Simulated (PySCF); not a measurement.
Gas-phase reaction: 2 SiHI3 + 2 Si2H5 = 3 I2 + 6 SiH2

Computed with PySCF and rigid-rotor harmonic-oscillator thermochemistry at 1 bar. † marks an energy on the PBE0/def2-TZVP geometry and frequencies. MP2 and CCSD(T) freeze the core. Open shells (unrestricted): Si2H5 (multiplicity 2); the rest are closed-shell singlets. I: scalar-relativistic def2 core potential, no spin-orbit coupling. Si2H5: computed as isolated molecules; such fragments, hydroxides, amides, oligomers or adducts are transient or little studied in the gas. MP2 isn't extrapolated to the basis-set limit. CCSD(T) isn't extrapolated to the basis-set limit.

CCSD(T)/def2-SVP† gives ΔH°(298 K) = 1446 kJ.

Task: What do BLYP/def2-TZVP†, PBE0/def2-QZVP†, MP2/def2-TZVPP† give?

Result: BLYP/def2-TZVP†: 1340 kJ; PBE0/def2-QZVP†: 1606 kJ; MP2/def2-TZVPP†: 1679 kJ. For scale, ΔH°(298 K) is 1446 kJ at this level, 1497 kJ at ωB97M-V/def2-TZVP†, and runs from 1245 to 1723 kJ over the 18 levels computed.
